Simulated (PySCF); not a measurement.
Gas-phase reaction: 2 InCl + Br2 ⇌ 2 InBr + 2 Cl

Energies from PySCF (xtb for GFN2), thermal terms from the rigid-rotor harmonic-oscillator model, ideal gas at 1 bar. † marks an energy on the PBE0/def2-TZVP geometry and frequencies; other levels use their own. Open shells (unrestricted): Cl (multiplicity 2); the rest are closed-shell singlets. GFN2 has no spin-polarisation term. Spin-orbit splitting is ignored; it lowers the true energy and changes the entropy of Cl. B3LYP is the form with VWN-RPA correlation. In: scalar-relativistic def2 core potential, no spin-orbit coupling. Br: all electrons, no relativistic terms.

| level | ΔH°(298 K), kJ |
|---|---|
| B3LYP/def2-TZVP† | 279 |
| GFN2-xTB | … |
| M06-2X/def2-TZVP† | 291 |
| PBE/def2-TZVP† | 319 |
| PBE0/def2-QZVP† | 297 |
| r2SCAN/def2-TZVP† | … |
| LDA/def2-TZVP† | … |
| ωB97X-V/def2-TZVP† | … |

Fill in the missing entries.


- GFN2-xTB, ΔH°(298 K), kJ: 330
- r2SCAN/def2-TZVP†, ΔH°(298 K), kJ: 295
- LDA/def2-TZVP†, ΔH°(298 K), kJ: 388
- ωB97X-V/def2-TZVP†, ΔH°(298 K), kJ: 293
